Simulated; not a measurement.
Convergence study of the plane-wave cutoff for CaSe (Fm-3m, 2 atoms in the cell)

```
CELL_PARAMETERS angstrom
      0.00000     2.97480     2.97480
      2.97480     0.00000     2.97480
      2.97480     2.97480     0.00000
ATOMIC_POSITIONS crystal
  Ca 0.00000 0.00000 0.00000
  Se 0.50000 0.50000 0.50000
```

Method of the run: PBE (plane waves, PAW).

Base settings: basis.ecutwfc = 30.9 Ry; kpoints.mp_grid.grid = 7 7 7; hamiltonian.xc = pbe; hamiltonian.pseudopotentials = {kind: paw} (the program's default PAW files); scf.occupations.method = fermi_dirac; scf.occupations.width = 0.0037 Ry.

The second cell is the first with its lattice scaled by 0.98.

The mesh stays at the base's, so the ladder's end is converged at best in this setting alone.

The first pressure column holds the program's estimate of the finite-basis (Pulay) stress, which hides part of the cutoff error; the other is without it.

Only quantities that move along the ladder and can be compared are tabulated.

The count of work is k-points × plane waves × bands × iterations; it is no time. 

The starting cell has typed, rounded lattice constants, without a prior relaxation at this level. Its lattice was rescaled by up to half a per cent.

```tsv
basis.ecutwfc	free energy less the last step's (meV/atom)	energy of the compressed cell less the first (meV/atom)	pressure (GPa)	pressure without the Pulay estimate (GPa)	gap on the mesh (eV)	count of work / last
10.7 Ry	13400.51	-110.72	4.52	-264.15	2.649	0.055
12.5 Ry	5904.15	-39.68	1.82	-134.55	2.647	0.086
14 Ry	2919.62	46.38	-0.12	-77.98	2.373	0.10
15.4 Ry	1499.20	32.55	0.34	-47.26	2.340	0.10
16.9 Ry	664.30	31.79	0.06	-25.43	2.182	0.12
18.4 Ry	283.89	5.25	0.31	-12.92	2.173	0.12
21.7 Ry	27.15	18.09	0.20	-1.65	2.142	0.16
24.6 Ry	2.56	17.36	0.21	0.00	2.135	0.19
27.9 Ry	0.48	17.36	0.21	0.20	2.134	0.23
30.9 Ry	0.32	17.36	0.21	0.20	2.134	0.25
33.8 Ry	0.18	17.37	0.21	0.20	2.134	0.32
37.1 Ry	0.09	17.37	0.21	0.21	2.134	0.36
41.5 Ry	0.06	17.37	0.21	0.21	2.134	0.43
46.3 Ry	0.04	17.37	0.21	0.21	2.134	0.50
54 Ry	0.03	17.36	0.21	0.21	2.134	0.63
61.7 Ry	0.01	17.36	0.21	0.21	2.134	0.75
74.2 Ry	0.00	17.36	0.21	0.21	2.134	1.0
```

Coarsest basis.ecutwfc that holds the energy of the compressed cell less the first within 1 meV/atom of the last step, with all finer ones: 21.7 Ry, at 0.16 of the last step's count of work; the step before is off by 12 meV/atom.

Coarsest basis.ecutwfc that holds the gap on the mesh within 0.02 eV of the last step, with all finer ones: 21.7 Ry, at 0.16 of the last step's count of work; the step before is off by 0.040 eV.

Coarsest basis.ecutwfc that holds the free energy within 2 meV/atom of the last step, with all finer ones: 27.9 Ry, at 0.23 of the last step's count of work; the step before is off by 2.6 meV/atom.

The energy difference between the two cells stays within 1 meV/atom of the last step's from 21.7 Ry on, the total only from 27.9 Ry on: much of the error is common to both cells and cancels.

At the lowest cutoff the pressure without the Pulay estimate lies 264 GPa under the last step's, the usual sign of Pulay stress in an incomplete plane-wave basis.

Keys are those of the program.
